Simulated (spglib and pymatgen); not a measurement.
# Er3CuSiS7 in P6₃

Space group P6₃ (No. 173); a = b = 9.769 Å, c = 5.680 Å, α = β = 90.00°, γ = 120.00°

```tsv
atom	site	symmetry	x	y	z
Er	6c	1	0.3577	0.2265	0.2445
Si	2b	3..	0.3333	0.6667	0.3337
Cu	2a	3..	0.0000	0.0000	0.1926
S	6c	1	0.1049	0.5814	0.4840
S	6c	1	0.0975	0.2590	0.2103
S	2b	3..	0.6667	0.3333	0.4638
```

Q: List all atoms of the conventional cell.

A: 24 atoms, in fractional coordinates:

```tsv
atom	x	y	z
Er	0.1312	0.3577	0.7445
Er	0.2265	0.8688	0.7445
Er	0.3577	0.2265	0.2445
Er	0.6423	0.7735	0.7445
Er	0.7735	0.1312	0.2445
Er	0.8688	0.6423	0.2445
Si	0.3333	0.6667	0.3337
Si	0.6667	0.3333	0.8337
Cu	0.0000	0.0000	0.1926
Cu	0.0000	0.0000	0.6926
S	0.1049	0.5814	0.4840
S	0.4186	0.5235	0.4840
S	0.4765	0.8951	0.4840
S	0.5235	0.1049	0.9840
S	0.5814	0.4765	0.9840
S	0.8951	0.4186	0.9840
S	0.0975	0.2590	0.2103
S	0.1615	0.9025	0.2103
S	0.2590	0.1615	0.7103
S	0.7410	0.8385	0.2103
S	0.8385	0.0975	0.7103
S	0.9025	0.7410	0.7103
S	0.3333	0.6667	0.9638
S	0.6667	0.3333	0.4638
```

Structure: Materials Project mp-558980, relaxed with DFT. By spglib and pymatgen, symprec 0.01 Å.
